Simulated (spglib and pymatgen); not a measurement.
Consider the following.

```yaml
crystal:
  lattice:
    - [7.03638, 0.00000, 0.00000]
    - [0.00000, 7.03638, 0.00000]
    - [0.00000, 0.00000, 7.19664]
  atoms:
    - { symbol: In, position: [0.00000, 0.50000, 0.00000] }
    - { symbol: In, position: [0.00000, 0.50000, 0.50000] }
    - { symbol: In, position: [0.50000, 0.00000, 0.50000] }
    - { symbol: In, position: [0.50000, 0.00000, 0.00000] }
    - { symbol: In, position: [0.15128, 0.15128, 0.25730] }
    - { symbol: In, position: [0.84872, 0.84872, 0.74270] }
    - { symbol: In, position: [0.34872, 0.65128, 0.75730] }
    - { symbol: In, position: [0.65128, 0.34872, 0.24270] }
    - { symbol: In, position: [0.84872, 0.84872, 0.25730] }
    - { symbol: In, position: [0.15128, 0.15128, 0.74270] }
    - { symbol: In, position: [0.65128, 0.34872, 0.75730] }
    - { symbol: In, position: [0.34872, 0.65128, 0.24270] }
    - { symbol: Rh, position: [0.34410, 0.34410, 0.00000] }
    - { symbol: Rh, position: [0.65590, 0.65590, 0.00000] }
    - { symbol: Rh, position: [0.15590, 0.84410, 0.50000] }
    - { symbol: Rh, position: [0.84410, 0.15590, 0.50000] }
```

Question: Determine the space group and list the independent atoms.

Answer: Tetragonal, point group 4/mmm, Pearson symbol tP16; the primitive cell holds 16 atoms. Sites, in one of the equivalent choices of origin:

Space group P4₂/mnm (No. 136); a = b = 7.036 Å, c = 7.197 Å, α = β = γ = 90.00°

```json
[
 {"atom": "In", "site": "4c", "symmetry": "2/m..", "x": "0.0000", "y": "0.5000", "z": "0.0000"},
 {"atom": "In", "site": "8j", "symmetry": "..m", "x": "0.1513", "y": "0.1513", "z": "0.2573"},
 {"atom": "Rh", "site": "4f", "symmetry": "m.2m", "x": "0.3441", "y": "0.3441", "z": "0.0000"}
]
```

Structure: Materials Project mp-18614, relaxed with DFT. Analysis: spglib and pymatgen, 0.01 Å.
